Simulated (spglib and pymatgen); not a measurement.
Y5Ge4: orthorhombic, a = 7.6660 Å, b = 14.7193 Å, c = 7.7259 Å, α = 90.00°, β = 90.00°, γ = 90.00°.

### Question
Give the spacings of the planes (0 -1 1) and (122) and the angle between them.

### Answer
d(0 -1 1) = 6.841 Å, d(122) = 3.124 Å, angle between normals 58.8°; both lie in the zone [-4 1 1].

### Question
Give the spacings of the planes (100) and (233) and the angle between them.

### Answer
d(100) = 7.666 Å, d(233) = 1.960 Å, angle between normals 59.3°; both lie in the zone [0 -1 1].

### Question
Give the spacings of the planes (2 1 -1) and (-1 3 2) and the angle between them.

### Answer
d(2 1 -1) = 3.344 Å, d(-1 3 2) = 2.822 Å, angle between normals 120.4°; both lie in the zone [5 -3 7].

Coordinates from mp-13360 of the Materials Project (computed, not measured). Worked out with spglib and pymatgen to 0.01 Å.
